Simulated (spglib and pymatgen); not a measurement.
# TlGeBr3: a form to analyse

```yaml
crystal:
  lattice:
    - [3.95595, -3.90761, 0.00000]
    - [3.95595, 3.90761, 0.00000]
    - [-0.12138, 0.00000, 5.55000]
  atoms:
    - { symbol: Tl, position: [0.00480, 0.00480, 0.00540] }
    - { symbol: Ge, position: [0.51723, 0.51723, 0.46867] }
    - { symbol: Br, position: [0.49779, 0.98949, 0.48360] }
    - { symbol: Br, position: [0.98949, 0.49779, 0.48360] }
    - { symbol: Br, position: [0.49043, 0.49043, 0.99522] }
```

Task: Write the same structure as an XYZ file.

Result: 
```xyz
5
Lattice="3.9560 -3.9076 0.0000 3.9560 3.9076 0.0000 -0.1214 0.0000 5.5500" Properties=species:S:1:pos:R:3 pbc="T T T"
Tl     0.0373     0.0000     0.0300
Ge     4.0354     0.0000     2.6011
Br     5.8249     1.9214     2.6840
Br     5.8249    -1.9214     2.6840
Br     3.7594     0.0000     5.5235
```

Structure: Materials Project mp-998153, relaxed with DFT. By spglib and pymatgen, symprec 0.01 Å.
